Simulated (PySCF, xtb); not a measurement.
BeF, SMILES [Be+][F], charge +1.

xtb with GFN2-xTB at its own geometry gives an orbital gap of 4.43 eV.

Geometry: PBE0-D3(BJ)/def2-TZVPD. The spin state was assumed, not searched.

### Question
What does M06-2X/def2-TZVPD (PySCF) give? (Estimate from the structure and the level; the computed values follow.)

### Answer
gap 10.40 eV (levels -21.41 and -11.01 eV).
